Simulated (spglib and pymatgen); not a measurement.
A powder of KNaMg$_{2}$F$_{6}$ is tetragonal.

Simulated powder pattern, Cu Kα, λ = 1.54184 Å (kinematic, ideal powder, no thermal factors, no anomalous dispersion; the 18 strongest lines at most, above 1 %, up to 2θ = 90°):

| 2θ (°) | I/Imax (%) |
|---|---|
| 11.07 | 5.9 |
| 22.18 | 10.0 |
| 24.85 | 6.7 |
| 31.57 | 31 |
| 31.61 | 63 |
| 38.96 | 100 |
| 45.25 | 99 |
| 45.38 | 49 |
| 56.25 | 24 |
| 56.33 | 12 |
| 65.93 | 26 |
| 66.02 | 51 |
| 74.94 | 5.0 |
| 74.96 | 4.9 |
| 75.14 | 4.9 |
| 79.31 | 13 |
| 79.48 | 6.4 |
| 83.66 | 23 |

Problem. Assign Miller indices and find the cell.

Solution. Centring P, a = 4.008 Å, b = 4.008 Å, c = 7.995 Å, α = 90.00°, β = 90.00°, γ = 90.00°. Lines: 11.07° (001), 22.18° (100), 24.85° (101), 31.57° (110), 31.61° (102), 38.96° (112), 45.25° (200), 45.38° (004), 56.25° (212), 56.33° (114), 65.93° (220), 66.02° (204), 74.94° (310), 74.96° (302), 75.14° (106), 79.31° (312), 79.48° (116), 83.66° (224). The structure behind the pattern has space group P4/mmm (No. 123); the lines alone need not fix it.

Coordinates from mp-1223318 of the Materials Project (computed, not measured). (spglib and pymatgen; tolerance 0.01 Å.)
